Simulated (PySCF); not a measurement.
## A small calculation by hand: dipole moment from atomic charges

AlF, SMILES [Al][F] (connectivity only; charge and spin as stated), neutral, multiplicity 1. Atoms are numbered in the order given.

```xyz
2

Al     0.0000     0.0000    -0.6813
F      0.0000     0.0000     0.9840
```

The structure is a stationary point at PBE0-D3(BJ)/def2-TZVPD.

Charges (e) from M06-2X/def2-TZVPD in PySCF:

| atom | IAO | ESP fit |
|---|---|---|
| Al1 | 0.611 | 0.248 |
| F2 | -0.611 | -0.248 |

The dipole moment of the full density is 1.63 D.

**Question.** What dipole moment does each set of point charges give, and which comes closer to that of the density?

**Answer.** 
μ = Σ q r, and 1 e Å = 4.8032 D.
IAO: Σ q r = (0.000, 0.000, -1.017) e Å, |μ| = 4.89 D.
ESP fit: Σ q r = (0.000, 0.000, -0.413) e Å, |μ| = 1.98 D.
ESP fit comes closer in size. Point charges leave out the atoms' own dipoles (lone pairs, polarised bonds); fits to the potential absorb them, partitions of the density don't.
